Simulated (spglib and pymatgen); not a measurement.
```
CELL_PARAMETERS angstrom
      6.39517     0.00000     0.00000
      0.00000     2.81584     2.78950
      0.00000    -2.81584     2.78950
ATOMIC_POSITIONS crystal
  Li 0.50000 0.00548 0.00548
  Li 0.00000 0.00548 0.00548
  B  0.75000 0.51475 0.98127
  B  0.25000 0.98127 0.51475
  H  0.59484 0.52733 0.16323
  H  0.40516 0.16323 0.52733
  H  0.90516 0.52733 0.16323
  H  0.09484 0.16323 0.52733
  H  0.75000 0.73891 0.77325
  H  0.25000 0.77325 0.73891
  H  0.75000 0.25641 0.81095
  H  0.25000 0.81095 0.25641
```

Write the same structure as an XYZ file.


```xyz
12
Lattice="6.3952 0.0000 0.0000 0.0000 2.8158 2.7895 0.0000 -2.8158 2.7895" Properties=species:S:1:pos:R:3 pbc="T T T"
Li     3.1976     0.0000     0.0306
Li     0.0000     0.0000     0.0306
B      4.7964    -1.3136     4.1731
B      1.5988     1.3136     4.1731
H      3.8041     1.0252     1.9263
H      2.5911    -1.0252     1.9263
H      5.7887     1.0252     1.9263
H      0.6065    -1.0252     1.9263
H      4.7964    -0.0967     4.2182
H      1.5988     0.0967     4.2182
H      4.7964    -1.5615     2.9774
H      1.5988     1.5615     2.9774
```

Coordinates from mp-1095543 of the Materials Project (computed, not measured). Worked out with spglib and pymatgen to 0.01 Å.
